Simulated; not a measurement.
Breaking a bond: V(O)(OEt)3, SMILES CC[O][V](=[O])([O]CC)[O]CC (C6H15O4V), singlet. The V1–O26 bond (V1 also carries O, O, O; O26 carries nothing else) is varied alone, starting from the PBE0/def2-SVP optimised geometry.

Methods: UKS-PBE0 = unrestricted PBE0/def2-SVP; RKS-PBE0 = restricted PBE0/def2-SVP; UKS-B3LYP = unrestricted B3LYP/def2-SVP run with an electronic-structure code; RKS-B3LYP = restricted B3LYP/def2-SVP; UKS-PBE = unnamed code with unrestricted PBE/def2-SVP; RKS-PBE = unnamed code with restricted PBE/def2-SVP.

Scanned distances (Å): 1.28, 1.35, 1.46, 1.51, 1.55, 1.60, 1.65, 1.74, 1.89, 2.05, 2.29, 2.57, 2.85, 3.28, 3.84, 4.56.

Question: Where does the unrestricted solution first break spin symmetry (<S²> of 0.01 or more)?

Answer: UKS-PBE0: between 1.74 and 1.89 Å; UKS-B3LYP: between 1.89 and 2.05 Å; UKS-PBE: between 2.05 and 2.29 Å.

```tsv
R / Å	<S²> UKS-PBE0	E(RKS-PBE0) − E(UKS-PBE0) / kJ/mol	<S²> UKS-B3LYP	E(RKS-B3LYP) − E(UKS-B3LYP) / kJ/mol	<S²> UKS-PBE	E(RKS-PBE) − E(UKS-PBE) / kJ/mol
1.28	0.00	0.0	0.00	0.0	0.00	0.0
1.35	0.00	0.0	0.00	0.0	0.00	0.0
1.46	0.00	0.0	0.00	0.0	0.00	0.0
1.51	0.00	0.0	0.00	0.0	0.00	0.0
1.55	0.00	0.0	0.00	0.0	0.00	0.0
1.60	0.00	0.0	0.00	0.0	0.00	0.0
1.65	0.00	0.0	0.00	0.0	0.00	0.0
1.74	0.00	0.0	0.00	0.0	0.00	0.0
1.89	0.07	0.2	0.00	0.0	0.00	0.0
2.05	0.77	27.5	0.58	10.4	0.00	0.0
2.29	1.00	103.3	0.96	71.0	0.47	7.3
2.57	1.15	180.6	1.10	140.5	0.93	32.8
2.85	1.42	237.5	1.33	196.8	1.20	61.0
3.28	1.71	279.6	1.63	241.4	1.43	102.1
3.84	1.90	311.6	1.82	268.2	1.62	140.4
4.56	2.01	340.3	1.94	288.5	1.76	175.2
```
